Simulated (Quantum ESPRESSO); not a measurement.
Cost against accuracy: K_POINTS for H8PtO6 (P1, 30 atoms in the cell)

Cell: a = 5.6032 Å, b = 5.6032 Å, c = 7.3123 Å, α = 93.37°, β = 93.37°, γ = 82.69°.

Method of the run: LDA (PZ), GBRV 1.5 ultrasoft (LDA) pseudopotentials (plane waves; Quantum ESPRESSO 7.5).

Base settings: ecutwfc = 40 Ry; ecutrho = 320 Ry; occupations = smearing; smearing = fd; degauss = 0.0036749 Ry; potentials = {H: h_lda_v1.4.uspp.F.UPF, Pt: pt_lda_v1.4.uspp.F.UPF, O: o_lda_v1.2.uspp.F.UPF}; K_POINTS = automatic 3 3 3 0 0 0; conv_thr = 1e-10 Ry; mixing_beta = 0.7.

Misses are taken against the tightest run, automatic 7 7 5 0 0 0, which need not be fully converged itself. The energy is the free energy per atom.

The count of work is k-points × plane waves × bands × iterations; it is no time, and leaves out set-up, grids and terms that scale otherwise. Core times come from one kind of shared machine and are given to one figure; runs under 30 s give none.

The starting cell comes from a database of computed structures (which also holds hypothetical and non-ambient phases and stackings), without a prior relaxation at this level. Its atoms were displaced at random from the sites of space group no. 9. In the base run, with a pressure of about -5 GPa the cell is away from its equilibrium volume at this level. In the base run, forces exceed 1 eV/Å.

| K_POINTS | energy less reference (meV/atom) | pressure less reference (GPa) | largest difference in the force on any atom (eV/Å) | count of work / reference | core time / reference (rough) |
|---|---|---|---|---|---|
| automatic 1 1 1 0 0 0 | 4.84 | -0.56 | 0.368 | 0.0086 | 0.06 |
| automatic 2 2 1 0 0 0 | 1.94 | 0.04 | 0.089 | 0.034 | 0.1 |
| automatic 2 2 2 0 0 0 | -0.08 | 0.00 | 0.032 | 0.065 | 0.1 |
| automatic 3 3 2 0 0 0 | 0.03 | 0.00 | 0.003 | 0.081 | 0.2 |
| automatic 3 3 3 0 0 0 | 0.01 | 0.00 | 0.001 | 0.11 | 0.2 |
| automatic 4 4 3 0 0 0 | 0.00 | 0.00 | 0.000 | 0.21 | 0.3 |
| automatic 5 5 4 0 0 0 | 0.00 | 0.00 | 0.000 | 0.41 | 0.4 |
| automatic 6 6 5 0 0 0 | 0.00 | 0.00 | 0.000 | 0.75 | 0.8 |
| automatic 7 7 5 0 0 0 | 0.00 | 0.00 | 0.000 | 1.0 | 1 |

Coarsest setting among those run that, with all tighter ones, holds the energy within 1 meV/atom of the reference: automatic 2 2 2 0 0 0, off by 0.08 meV/atom; it needs 0.065 of the reference's count of work and about 0.1 of the reference's time.
